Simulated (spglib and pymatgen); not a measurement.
Zr2AlN in P6₃/mmc

Space group P6₃/mmc (No. 194); a = 3.262 Å, b = 3.262 Å, c = 14.428 Å, α = 90.00°, β = 90.00°, γ = 120.00°

```json
[
 {"atom": "Zr", "site": "4f", "symmetry": "3m.", "x": "0.3333", "y": "0.6667", "z": "0.0891"},
 {"atom": "Al", "site": "2d", "symmetry": "-6m2", "x": "0.6667", "y": "0.3333", "z": "0.2500"},
 {"atom": "N", "site": "2a", "symmetry": "-3m.", "x": "0.0000", "y": "0.0000", "z": "0.0000"}
]
```

What layers does a cut along (100) meet, and what is the surface unit cell?

Surface mesh 3.262 Å × 14.428 Å, angle 90.0°, area 47.07 Å². The stacking repeats (up to a lateral shift) every 2.825 Å. Layers (atoms within 0.1 Å grouped), per mesh:

```tsv
layer	height (Å)	atoms	gap to next (Å)
1	0.00	Zr2 Al	0.94
2	0.94	Al Zr2	0.94
3	1.88	N2	0.94
```

Structure: Materials Project mp-4678, relaxed with DFT. By spglib and pymatgen, symprec 0.01 Å.
